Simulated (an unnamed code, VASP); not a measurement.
## CdClF in two plane-wave programs

One calculation is typed for both programs; each brings its own data sets and cutoff. How far apart do they land? The cell is invented: As first built, before any earlier steps moved the atoms: it takes the BaClF structure with some of its atoms replaced by other elements, volume scaled by an estimate. It may not be a known or stable phase. The cell is taken from a series of runs on this material, whose earlier steps may have relaxed or scaled it; both programs get it as it stands.

Method: plane waves, with VASP 6.6.1 beside it; single point at PBE with D4 and single point at PBE, in the unnamed code.

## Step 1: The starting structure

Symmetry: P4/nmm, No. 129, tetragonal system. Conventional cell: a = 3.962 Å, b = 3.962 Å, c = 6.422 Å, α = 90.00°, β = 90.00°, γ = 90.00°. Nearest to Cd lie 4 F at 2.40 Å and 5 Cl at 2.72 to 2.97 Å. Cl has 5 Cd at 2.72 to 2.97 Å nearest. F has 4 Cd at 2.40 Å nearest. As first built, before any earlier steps moved the atoms: sites of the BaClF structure (space group 129) filled with other elements, volume scaled by an estimate. Farther neighbours and most contacts between anions are not listed.

## Step 2: VASP: single point, PBE with D4

A single point gives forces, pressure and levels at one fixed geometry, so differences don't come from the geometry; what else differs is listed under the comparison.

Lines of VASP's logs that name or quote its potential files are left out.

The input, INCAR:

```
SYSTEM = CdClF
PREC = Accurate
ENCUT = 790
EDIFF = 1E-06
NELM = 100
ISMEAR = -5
SIGMA = 0.1
LREAL = .FALSE.
ALGO = Normal
GGA = PE
IVDW = 13
NBANDS = 45
ISPIN = 2
MAGMOM = 0 -0 0 -0 -0 -0
LORBIT = 11
LWAVE = .FALSE.
LCHARG = .FALSE.
KPAR = 2
ISIF = 2
```

The input, POSCAR:

```
CdClF
1.0
    3.9616563325      0.0000000000      0.0000000000
    0.0000000000      3.9616563325      0.0000000000
    0.0000000000      0.0000000000      6.4218195453
Cd Cl F
2 2 2
Direct
    0.5000000000      0.0000000000      0.2110133664
    0.0000000000      0.5000000000      0.7889866336
    0.5000000000      0.0000000000      0.6347553433
    0.0000000000      0.5000000000      0.3652446567
    0.0000000000      0.0000000000      0.0000000000
    0.5000000000      0.5000000000      0.0000000000
```

The input, KPOINTS:

```
Automatic mesh
0
Gamma
8 8 5
0 0 0
```

Potentials, in the order of the species: Cd_sv_GW, Cl_GW and F_GW (PBE family, release 64).

The run is started by

```sh
mpirun -np 2 vasp_std
```

Numbers of over 12 decimals in the logs are rounded to 6 here.

The program printed:

```text
[banner, memory and clock lines left out]
running    2 mpi-ranks, on    1 nodes
 distrk:  each k-point on    1 cores,    2 groups
 distr:  one band on    1 cores,    1 groups

 POSCAR found type information on POSCAR CdClF
 POSCAR found :  3 types and       6 ions
 LDA part: xc-table for (Slater+PW92), standard interpolation
 POSCAR, INCAR and KPOINTS ok, starting setup
 FFT: planning ... GRIDC
 FFT: planning ... GRID_SOFT
 FFT: planning ... GRID
 WAVECAR not read
 entering main loop
       N       E                     dE             d eps       ncg     rms          rms(c)
DAV:   1     0.174072319336E+04    0.17407E+04   -0.45336E+04  8548   0.247E+03
DAV:   2     0.224315027065E+03   -0.15164E+04   -0.14105E+04  8100   0.811E+02
DAV:   3    -0.439157677042E+01   -0.22871E+03   -0.21985E+03 12746   0.362E+02
DAV:   4    -0.201589674486E+02   -0.15767E+02   -0.15645E+02 12696   0.123E+02
DAV:   5    -0.207132060940E+02   -0.55424E+00   -0.55358E+00 12681   0.226E+01    0.152E+01
DAV:   6    -0.180796597188E+02    0.26335E+01   -0.60207E+00 13931   0.457E+01    0.125E+01
DAV:   7    -0.180610738044E+02    0.18586E-01   -0.13105E+00  9904   0.797E+00    0.831E+00
DAV:   8    -0.180550475643E+02    0.60262E-02   -0.49978E-01 11453   0.880E+00    0.151E+00
DAV:   9    -0.180209856774E+02    0.34062E-01   -0.13982E-01 12560   0.538E+00    0.247E-01
DAV:  10    -0.180205852699E+02    0.40041E-03   -0.17610E-02 11493   0.109E+00    0.165E-01
DAV:  11    -0.180206733608E+02   -0.88091E-04   -0.11462E-03 14648   0.304E-01    0.638E-02
DAV:  12    -0.180206760652E+02   -0.27044E-05   -0.11842E-04 11327   0.873E-02    0.222E-02
DAV:  13    -0.180206767450E+02   -0.67982E-06   -0.63647E-06 10835   0.287E-02
   1 F= -.19450178E+02 E0= -.19450178E+02  d E =0.000000E+00  mag=     0.0000
```

Parts of OUTCAR (step 2):

```text
ion  position               nearest neighbor table
   1  0.500  0.000  0.211-
   2  0.000  0.500  0.789-
   3  0.500  0.000  0.635-
   4  0.000  0.500  0.365-
   5  0.000  0.000  0.000-
   6  0.500  0.500  0.000-

  LATTYP: Found a simple tetragonal cell.
 ALAT       =     3.9616563325
 C/A-ratio  =     1.6209935962

 Subroutine GETGRP returns: Found 16 space group operations
 (whereof  8 operations were pure point group operations)

The static configuration has the point symmetry D_2d.
 The point group associated with its full space group is D_4h.

 Found     45 irreducible k-points:

   k-points           NKPTS =     45   k-points in BZ     NKDIM =     45   number of bands    NBANDS=     45

   dimension x,y,z NGX =    36 NGY =   36 NGZ =   60
   dimension x,y,z NGXF=    72 NGYF=   72 NGZF=  120

   ENCUT  =  790.0 eV  58.06 Ry    7.62 a.u.   9.08  9.08 14.72*2*pi/ulx,y,z

   NELECT =      68.0000    total number of electrons

 k-points in reciprocal lattice and weights: Automatic mesh
   0.00000000  0.00000000  0.00000000       0.003
   0.12500000  0.00000000  0.00000000       0.013
   0.25000000  0.00000000  0.00000000       0.013
   0.37500000  0.00000000  0.00000000       0.013
   0.50000000  0.00000000  0.00000000       0.006
   0.12500000  0.12500000  0.00000000       0.013
   0.25000000  0.12500000  0.00000000       0.025
   0.37500000  0.12500000  0.00000000       0.025
   0.50000000  0.12500000  0.00000000       0.013
[...]
0.50000000  0.37500000  0.40000000       0.025
   0.50000000  0.50000000  0.40000000       0.006

 average (electrostatic) potential at core
       1 -90.2113       2 -90.2113       3 -81.7627       4 -81.7627       5-110.8643
       6-110.8643

 E-fermi :   2.3465

 spin component 1
 k-point     1 :       0.0000    0.0000    0.0000
  band No.  band energies     occupation
    ...
     30       1.1988      1.00000
     31       1.1988      1.00000
     32       1.4938      1.00000
     33       2.0014      1.00000
     34       2.0014      1.00000
     35       4.1225      0.00000
     36       6.4758      0.00000
     37      10.4686      0.00000
     38      10.7218      0.00000
     39      12.5375      0.00000
    ...

 k-point     2 :       0.1250    0.0000    0.0000
  band No.  band energies     occupation
    ...
     30       0.8745      1.00000
     31       1.2378      1.00000
     32       1.7490      1.00000
     33       1.8143      1.00000
     34       2.0122      1.00000
     35       4.6737      0.00000
     36       6.5801      0.00000
     37      10.6536      0.00000
     38      10.7686      0.00000
     39      12.0806      0.00000
    ...

 k-point     3 :       0.2500    0.0000    0.0000
  band No.  band energies     occupation
    ...
     30       0.6891      1.00000
     31       1.3563      1.00000
     32       1.8261      1.00000
     33       1.9770      1.00000
     34       2.0133      1.00000
     35       5.6882      0.00000
     36       6.8353      0.00000
     37      10.4303      0.00000
     38      10.8171      0.00000
     39      11.4451      0.00000
    ...

 k-point     4 :       0.3750    0.0000    0.0000
  band No.  band energies     occupation
    ...
     30       0.5318      1.00000
     31       1.5474      1.00000
     32       1.9403      1.00000
     33       1.9501      1.00000
     34       2.0674      1.00000
     35       6.6348      0.00000
     36       7.1114      0.00000
     37       9.8691      0.00000
     38      10.3305      0.00000
     39      11.1798      0.00000
    ...

 k-point     5 :       0.5000    0.0000    0.0000
  band No.  band energies     occupation
    ...
     30       0.3752      1.00000
     31       1.7680      1.00000
     32       1.7680      1.00000
     33       2.0451      1.00000
     34       2.0451      1.00000
     35       7.1590      0.00000
     36       7.1590      0.00000
     37       9.7899      0.00000
     38       9.7899      0.00000
     39      11.4164      0.00000
    ...

 k-point     6 :       0.1250    0.1250    0.0000
  band No.  band energies     occupation
    ...
     30       0.8616      1.00000
     31       1.0830      1.00000
     32       1.7359      1.00000
     33       1.9178      1.00000
     34       2.0222      1.00000
     35       5.0551      0.00000
     36       6.6935      0.00000
     37      10.7738      0.00000
     38      10.8666      0.00000
     39      11.7076      0.00000
    ...

  DFT-D4 for vdW energy calculation

  Edisp (eV):   -1.42950

  Total      -1.71339    -1.71339    -1.71421     0.00000     0.00000     0.00000
  in kB     -27.23675   -27.23675   -27.24976     0.00000     0.00000     0.00000
  external pressure =      -27.24 kB  Pullay stress =        0.00 kB

  energy-cutoff  :      790.00
  volume of cell :      100.79
      direct lattice vectors                 reciprocal lattice vectors
     3.961656333  0.000000000  0.000000000     0.252419674  0.000000000  0.000000000
     0.000000000  3.961656333  0.000000000     0.000000000  0.252419674  0.000000000
     0.000000000  0.000000000  6.421819545     0.000000000  0.000000000  0.155719106

 POSITION                                       TOTAL-FORCE (eV/Angst)
 -----------------------------------------------------------------------------------
      1.98083      0.00000      1.35509         0.000000      0.000000     -0.039087
      0.00000      1.98083      5.06673        -0.000000      0.000000      0.039087
      1.98083      0.00000      4.07628        -0.000000      0.000000     -0.003860
      0.00000      1.98083      2.34554         0.000000     -0.000000      0.003860
      0.00000      0.00000      0.00000        -0.000000      0.000000      0.000000
      1.98083      1.98083      0.00000        -0.000000     -0.000000      0.000000
 -----------------------------------------------------------------------------------
    total drift:                                0.000000      0.000000      0.000000

  FREE ENERGIE OF THE ION-ELECTRON SYSTEM (eV)
  ---------------------------------------------------
  free  energy   TOTEN  =       -19.4501779355 eV

  energy  without entropy=      -19.4501779355  energy(sigma->0) =      -19.45017794

 total charge
# of ion       s       p       d       f       tot
--------------------------------------------------
    1        2.152   6.093   9.272   0.008  17.525
    2        2.152   6.093   9.272   0.008  17.525
    3        1.593   3.476   0.012   0.000   5.081
    4        1.593   3.476   0.012   0.000   5.081
    5        1.671   4.110   0.000   0.000   5.781
    6        1.671   4.110   0.000   0.000   5.781
--------------------------------------------------
tot         10.832  27.359  18.569   0.016  56.776

 magnetization (x)
# of ion       s       p       d       f       tot
--------------------------------------------------
    1       -0.000   0.000  -0.000   0.000  -0.000
    2       -0.000   0.000  -0.000   0.000  -0.000
    3        0.000  -0.000  -0.000   0.000  -0.000
    4        0.000  -0.000  -0.000   0.000  -0.000
    5        0.000   0.000   0.000   0.000   0.000
    6        0.000   0.000   0.000   0.000   0.000
--------------------------------------------------
tot          0.000   0.000  -0.000   0.000  -0.000

[... 3 further parts left out ...]
```

The run ends at a pressure of -2.72 GPa, with forces up to 0.039 eV/Å.

(Continued in part 2 of 2.)

[Lines on the potential files, build, host, timing and source positions are cut from VASP's logs without a mark.]

[Logs are printed without paths, hosts, clocks, repeated set-up lines and the standing remarks that a program may print on its own settings, such as how far it seeks lower states.]

[Hosts, paths, dates, database ids (printed as entryN), source tags and the programs' standing remarks are cut or masked in the printed files.]
